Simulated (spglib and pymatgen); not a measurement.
KCuF₃ in P4/mbm

Space group P4/mbm (No. 127); a = b = 5.7733 Å, c = 3.9525 Å, α = β = γ = 90.00°

```csv
atom,site,symmetry,x,y,z
K,2b,4/m..,0.5000,0.5000,0.5000
Cu,2d,m.mm,0.0000,0.5000,0.0000
F,4g,m.2m,0.2682,0.2318,0.0000
F,2c,m.mm,0.0000,0.5000,0.5000
```

The cell is strained by +3 % along [111]; perpendicular directions and fractional coordinates are kept.

What space group results, and how do the sites split?

Monoclinic, point group 2/m (order 4, from 16), Pearson symbol mS20. (No energy is implied.) Sites in one of the equivalent settings:

Space group C2/m (No. 12); a = 8.364 Å, b = 8.165 Å, c = 3.975 Å, α = γ = 90.00°, β = 91.33°

| atom | site | symmetry | x | y | z |
|---|---|---|---|---|---|
| K | 4f | -1 | 0.2500 | 0.2500 | 0.5000 |
| Cu | 2a | 2/m | 0.0000 | 0.0000 | 0.0000 |
| Cu | 2b | 2/m | 0.0000 | 0.5000 | 0.0000 |
| F | 4i | m | 0.2318 | 0.0000 | 0.0000 |
| F | 4g | 2 | 0.0000 | 0.2682 | 0.0000 |
| F | 2c | 2/m | 0.5000 | 0.5000 | 0.5000 |
| F | 2d | 2/m | 0.0000 | 0.5000 | 0.5000 |

Coordinates from mp-1080828 of the Materials Project (computed, not measured). (spglib and pymatgen; tolerance 0.01 Å.)
